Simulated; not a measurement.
## TiAl$_{3}$ in Fm-3m

Space group Fm-3m (No. 225); a = 6.342 Å, b = 6.342 Å, c = 6.342 Å, α = 90.00°, β = 90.00°, γ = 90.00°

```
atom  site  symmetry       x       y       z
----  ----  --------  ------  ------  ------
Ti      4a      m-3m  0.0000  0.0000  0.0000
Al      4b      m-3m  0.5000  0.5000  0.5000
Al      8c      -43m  0.2500  0.2500  0.2500
```

### Question
Describe the stacking of atomic layers parallel to (001) and the surface mesh of an ideal cut.

### Answer
Surface mesh 4.485 Å × 4.485 Å, angle 90.0°, area 20.11 Å². The stacking repeats (up to a lateral shift) every 3.171 Å. Layers (atoms within 0.1 Å grouped), per mesh:

```
layer  height (Å)  atoms  gap to next (Å)
-----  ----------  -----  ---------------
1            0.00  Al Ti             1.59
2            1.59    Al2             1.59
```

Relaxed structure: r2SCAN, not spin-polarised, no dispersion term. This is a model phase: the elements were set into a structure type, and it need not exist. Worked out with spglib and pymatgen to 0.01 Å.
